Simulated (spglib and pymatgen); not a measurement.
## TbCoSi in P4/nmm

Space group P4/nmm, origin choice 1 (No. 129); a = 4.018 Å, b = 4.018 Å, c = 6.525 Å, α = 90.00°, β = 90.00°, γ = 90.00°

```tsv
atom	site	symmetry	x	y	z
Tb	2c	4mm	0.0000	0.5000	0.3129
Co	2a	-4m2	0.0000	0.0000	0.0000
Si	2c	4mm	0.5000	0.0000	0.1810
```

The cell is strained by +3 % along [010]; perpendicular directions and fractional coordinates are kept.

What space group results, and how do the sites split?

Orthorhombic, point group mmm (order 8, from 16), Pearson symbol oP6. (No energy is implied.) Sites in one of the equivalent settings:

Space group Pmmn, origin choice 1 (No. 59); a = 4.018 Å, b = 4.138 Å, c = 6.525 Å, α = β = γ = 90.00°

```json
[
 {"atom": "Tb", "site": "2b", "symmetry": "mm2", "x": "0.0000", "y": "0.5000", "z": "0.3129"},
 {"atom": "Co", "site": "2a", "symmetry": "mm2", "x": "0.0000", "y": "0.0000", "z": "0.0000"},
 {"atom": "Si", "site": "2b", "symmetry": "mm2", "x": "0.5000", "y": "0.0000", "z": "0.1810"}
]
```

The structure is the DFT-relaxed one (GGA, GGA+U or r2SCAN) of Materials Project entry mp-21203. Worked out with spglib and pymatgen to 0.01 Å.
